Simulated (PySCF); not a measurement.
Gas-phase reaction: 3 H2CSiH2 = Si + C3H7 (i-propyl) + Si2H5

Energies from PySCF (xtb for GFN2), thermal terms from the rigid-rotor harmonic-oscillator model, ideal gas at 1 bar. † marks an energy on the PBE0/def2-TZVP geometry and frequencies; other levels use their own. Open shells (unrestricted): Si (multiplicity 3, electronic degeneracy 9), C3H7 (i-propyl) (multiplicity 2), Si2H5 (multiplicity 2); the rest are closed-shell singlets. GFN2 has no spin-polarisation term. Spin-orbit splitting is ignored; it lowers the true energy and changes the entropy of Si. H2CSiH2, Si2H5: computed as isolated molecules; such fragments, hydroxides, amides, oligomers or adducts are transient or little studied in the gas. The harmonic model lacks anharmonicity and excited electronic states, which grow with temperature; levels with a mode under 35 cm⁻¹ are left out. Internal rotation in C3H7 (i-propyl), Si2H5 is treated as a harmonic vibration of one conformer, which makes the entropy rough.

ΔH° and ΔS° at 298 K: GFN2-xTB 263 kJ, 15 J/K; HF/def2-TZVP† -42 kJ, 19 J/K; PBE/def2-SVP 149 kJ, 16 J/K.

With the heat capacities included, give log10 K (1 bar) at 500, 600, 800, 1000, 1200 K from GFN2-xTB, HF/def2-TZVP†, PBE/def2-SVP.


| T (K) | GFN2-xTB | HF/def2-TZVP† | PBE/def2-SVP |
|---|---|---|---|
| 500 | -26.8 | 5.4 | -14.7 |
| 600 | -22.3 | 4.7 | -12.1 |
| 800 | -16.6 | 3.7 | -8.9 |
| 1000 | -13.2 | 3.2 | -7.0 |
| 1200 | -11.0 | 2.8 | -5.7 |
